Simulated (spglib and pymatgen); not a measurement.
**LuZr3 structure problem**

This cell was written in a non-standard basis with a shifted origin.

```xyz
8
Lattice="3.3086 5.7307 -5.1768 3.3086 -5.7307 5.1768 0.0000 0.0000 -5.1768" Properties=species:S:1:pos:R:3 pbc="T T T"
Lu     4.0112    -1.1080     0.6268
Lu     4.0112     2.7124    -7.1383
Zr     2.3873    -3.9909     0.6269
Zr     0.7026    -1.0730     0.6269
Zr     2.3266    -0.1354    -1.9615
Zr     2.3266     1.7398    -4.5499
Zr     5.6959    -0.1354    -1.9615
Zr     4.0112    -3.0533    -1.9615
```

Find the space group, the conventional cell and the occupied Wyckoff positions.

Hexagonal, point group 6/mmm, Pearson symbol hP8; the primitive cell holds 8 atoms. Sites, in one of the equivalent choices of origin:

Space group P6₃/mmc (No. 194); a = b = 6.6172 Å, c = 5.1768 Å, α = β = 90.00°, γ = 120.00°

```
atom  site  symmetry       x       y       z
----  ----  --------  ------  ------  ------
Lu      2d      -6m2  0.6667  0.3333  0.2500
Zr      6h       mm2  0.1636  0.3272  0.2500
```

Coordinates from mp-1185530 of the Materials Project (computed, not measured). (spglib and pymatgen; tolerance 0.01 Å.)
